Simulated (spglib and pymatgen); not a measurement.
# K$_{2}$S$_{5}$ in P2₁2₁2₁

Space group P2₁2₁2₁ (No. 19); a = 6.4889 Å, b = 6.6395 Å, c = 17.4223 Å, α = β = γ = 90.00°

| atom | site | symmetry | x | y | z |
|---|---|---|---|---|---|
| K | 4a | 1 | 0.5861 | 0.2291 | 0.1665 |
| K | 4a | 1 | 0.1244 | 0.0850 | 0.4896 |
| S | 4a | 1 | 0.4526 | 0.2294 | 0.3443 |
| S | 4a | 1 | 0.2452 | 0.6428 | 0.1457 |
| S | 4a | 1 | 0.9125 | 0.0859 | 0.0293 |
| S | 4a | 1 | 0.0754 | 0.1186 | 0.1291 |
| S | 4a | 1 | 0.0563 | 0.8599 | 0.1949 |

The cell is strained by -3 % along [110]; perpendicular directions and fractional coordinates are kept.

**Question.** What space group results, and how do the sites split?

**Answer.** Monoclinic, point group 2 (order 2, from 4), Pearson symbol mP28. Geometry alone; nothing is said of energy. Sites in one of the equivalent settings:

Space group P2₁ (No. 4); a = 6.3946 Å, b = 17.4223 Å, c = 6.5384 Å, α = 90.00°, β = 91.74°, γ = 90.00°

```csv
atom,site,symmetry,x,y,z
K,2a,1,0.8361,0.1665,0.2709
K,2a,1,0.3361,0.8335,0.2291
K,2a,1,0.3744,0.4896,0.4150
K,2a,1,0.1256,0.0104,0.9150
S,2a,1,0.7026,0.3443,0.2706
S,2a,1,0.2026,0.6557,0.2294
S,2a,1,0.0048,0.3543,0.3572
S,2a,1,0.5048,0.6457,0.1428
S,2a,1,0.6625,0.9707,0.0859
S,2a,1,0.1625,0.0293,0.4141
S,2a,1,0.1746,0.3709,0.8814
S,2a,1,0.3254,0.1291,0.3814
S,2a,1,0.1937,0.3051,0.1401
S,2a,1,0.3063,0.1949,0.6401
```

Coordinates from mp-17146 of the Materials Project (computed, not measured). Worked out with spglib and pymatgen to 0.01 Å.
